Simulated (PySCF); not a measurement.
C2H2BFO2, SMILES O=C1COB1F.

Geometry: B3LYP-D3(BJ)/def2-SVP. This is a generated structure with no PubChem entry under its InChIKey; it may be hypothetical.

Calculation: ωB97X/def2-TZVP (PySCF).

Computed frontier levels, gap, dipole moment and polarisability:
```json
{
 "highest_occupied_level": "-9.99 eV",
 "lowest_empty_level": "-0.01 eV",
 "orbital_gap": "9.98 eV",
 "dipole_moment": "1.87 D",
 "quadrupole, principal values (traceless, Buckingham form, about the centre of nuclear charge)": "-11.31, 4.71, 6.60 D·Å",
 "mean_static_polarisability": "38.7 bohr³ (5.74 Å³)",
 "polarisability_principal_values": "28.7, 43.5, 44.0 bohr³"
}
```
